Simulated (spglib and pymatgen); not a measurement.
```cif
data_O56Sn16Tb16
_chemical_formula_sum 'Tb16 Sn16 O56'
_space_group_name_H-M_alt 'Fd-3m :1'
_space_group_IT_number 227
_space_group_name_Hall 'F 4d 2 3 -1d'
_cell_length_a 10.42228
_cell_length_b 10.42228
_cell_length_c 10.42228
_cell_angle_alpha 90.000
_cell_angle_beta 90.000
_cell_angle_gamma 90.000
loop_
_atom_site_label
_atom_site_type_symbol
_atom_site_symmetry_multiplicity
_atom_site_Wyckoff_symbol
_atom_site_fract_x
_atom_site_fract_y
_atom_site_fract_z
_atom_site_occupancy
Tb1 Tb 16 c 0.12500 0.12500 0.12500 1
Sn1 Sn 16 d 0.62500 0.62500 0.62500 1
O1 O 8 a 0.00000 0.00000 0.00000 1
O2 O 48 f 0.00000 0.00000 0.28752 1
```

### Question
How many optical modes are there at Γ, of which symmetry, and which show in IR and Raman spectra?

### Answer
Point group m-3m, 22 atoms in the primitive cell, 66 modes. Γ = A1g + Eg + 2T1g + 4T2g + 3A2u + 3Eu + 8T1u + 4T2u. Acoustic: T1u. IR active: 7T1u. Raman active: A1g + Eg + 4T2g. Silent: 2T1g + 3A2u + 3Eu + 4T2u. (Labels as in phonopy's character tables, standard setting.)

### Question
Which tensor components does the point group allow?

### Answer
- Point group = m-3m
- Centre of inversion = yes
- Chiral (Sohncke) group = no
- Spontaneous polarisation = forbidden
- Dielectric tensor = 1 independent; non-zero ε11, ε22, ε33
- Piezoelectric tensor = all zero
- Elastic tensor = 3 independent; non-zero C11, C12, C13, C22, C23, C33, C44, C55, C66

(Cartesian frame: a along x, b in the xy plane; Voigt indices.)

Structure: Materials Project mp-4991, relaxed with DFT. (spglib and pymatgen; tolerance 0.01 Å.)
